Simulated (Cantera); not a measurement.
A Cantera script and what it prints.

```python
import numpy as np
import cantera as ct

gas_names = """
    F FO FO2 F2 F2O Li LiF LiFO LiN LiO LiON Li2 Li2F2 Li2O Li2O2 Li3F3 N NF NF2 NF3 NO NO2 NO3 N2 N2O O
    O2 O3
""".split()
cond_names = """
    Li(cr) Li(L) LiF(s) LiF(L) Li2O(s) Li2O(L) Li3N(s)
""".split()


def load(file, names, dense=False):
    # The tables refer to 1 bar. Condensed volumes are neglected.
    table = {s.name: s for s in ct.Species.list_from_file(file)}
    out = []
    for n in names:
        d = dict(table[n].input_data)
        d["thermo"] = dict(d["thermo"], **{"reference-pressure": 1e5})
        if dense:
            d["equation-of-state"] = {"model": "constant-volume", "density": "1e6 g/cm^3"}
        out.append(ct.Species.from_dict(d))
    return out


gas = ct.Solution(thermo="ideal-gas", species=load("nasa_gas.yaml", gas_names))
cond = {s.name: ct.Solution(thermo="fixed-stoichiometry", species=[s], name=s.name)
        for s in load("nasa_condensed.yaml", cond_names, dense=True)}
atoms = {
    'LiF': {'Li': 1, 'F': 1},
    'O2': {'O': 2},
    'N2': {'N': 2},
}
top_T = {'Li3N(s)': 1080}  # K; cautious upper limits of use, not melting points


def equilibrate(T, P, feed):
    n = {}
    for name, mol in feed.items():
        for a, k in atoms[name].items():
            n[a] = n.get(a, 0.0) + k * mol
    gas.TPX = T, P, n
    mass = sum(n.values()) * gas.mean_molecular_weight
    gas.equilibrate("TP")
    valid = [c for c in cond.values() if c.min_temp <= T <= top_T.get(c.name, c.max_temp)]
    mix = ct.Mixture([(gas, mass / gas.mean_molecular_weight)] + [(c, 0.0) for c in valid])
    mix.T, mix.P = T, P
    mix.equilibrate("TP", solver="vcs", rtol=1e-11, max_steps=5000)
    return mix


results = []
feed = {'LiF': 1, 'O2': 3.4, 'N2': 9.4}  # mol
T = 1200  # K
P = 140  # Pa
mix = equilibrate(T, P, feed)
results.append((T, P, feed, dict(zip(mix.species_names, mix.species_moles))))
print(gas.report(threshold=1e-05))
for i in range(1, mix.n_phases):
    print(f"{mix.phase(i).name:16s} {mix.phase_moles(i):12.5e} mol")
```

It prints:

```
       temperature   1200 K
          pressure   140 Pa
           density   0.00041351 kg/m^3
  mean mol. weight   29.469 kg/kmol
   phase of matter   gas

                          1 kg             1 kmol
                     ---------------   ---------------
          enthalpy            -43824       -1.2915e+06  J
   internal energy       -3.8239e+05       -1.1269e+07  J
           entropy             10272         3.027e+05  J/K
    Gibbs function        -1.237e+07       -3.6453e+08  J
 heat capacity c_p              1197             35275  J/K
 heat capacity c_v            914.86             26960  J/K

                      mass frac. Y      mole frac. X     chem. pot. / RT
                     ---------------   ---------------   ---------------
               LiF          0.028163          0.031997           -70.879
             Li2F2          0.033708          0.019148           -141.76
             Li3F3         0.0032901          0.001246           -212.64
                NO        0.00020481        0.00020115           -33.663
                N2           0.66144            0.6958           -32.288
                O2            0.2732           0.25161           -35.038
     [  +22 minor]        4.0214e-07        4.7774e-07

Li(L)             0.00000e+00 mol
LiF(L)            0.00000e+00 mol
Li2O(s)           0.00000e+00 mol
```

Cantera equilibrium calculation (NASA polynomials, part measured and part estimated; ideal gas, pure solids and liquids).
